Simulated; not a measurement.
H₄Al₂Cl₂, singlet, geometry from GFN2-xTB (such geometries of metal compounds can be far from the true shape); HF/6-31G.

The program was given this input:
Input for the program:
```yaml
crystal:
  periodic: [false, false, false]
  atoms:
    - {symbol: Al, position_ang: [1.55620752, -0.01473727, 0.00364963]}
    - {symbol: Al, position_ang: [-1.55620752, 0.01473727, -0.00364963]}
    - {symbol: Cl, position_ang: [0.01456879, 1.54563243, 0.02913942]}
    - {symbol: H, position_ang: [2.25190098, -0.04718921, 1.37716227]}
    - {symbol: H, position_ang: [2.25882487, 0.00447267, -1.36658368]}
    - {symbol: Cl, position_ang: [-0.01456879, -1.54563243, -0.02913942]}
    - {symbol: H, position_ang: [-2.25882487, -0.00447267, 1.36658368]}
    - {symbol: H, position_ang: [-2.25190098, 0.04718921, -1.37716227]}
basis:
  gaussian:
    orbitals: 6-31G
hamiltonian:
  xc: hf
```

It wrote (shortened):

```
Functional definition: HF
684 factors; integrals over basis functions are off by at most 1.4e-4 eV
mean field evaluation 1: about -38234.0548 eV, gradient 1.2e1 eV
mean field evaluation 2: about -38234.0649 eV, gradient 1.2e1 eV
mean field evaluation 4: about -38234.8831 eV, gradient 6.3e-1 eV
mean field evaluation 8: about -38234.8861 eV, gradient 2.4e-5 eV
mean field -38234.88607201 eV, -1405.1061466099 hartree, gradient 5.5e-5 eV, S^2 0.000000; 0 other end points of the search recorded, 0 dependent functions left out
reference -38234.88607201 eV, -1405.1061466099 hartree; 32, 32 occupied and 28, 28 virtual orbitals, 684 factors
Total energy: -38234.88607201 eV, -1405.1061466099 hartree
```
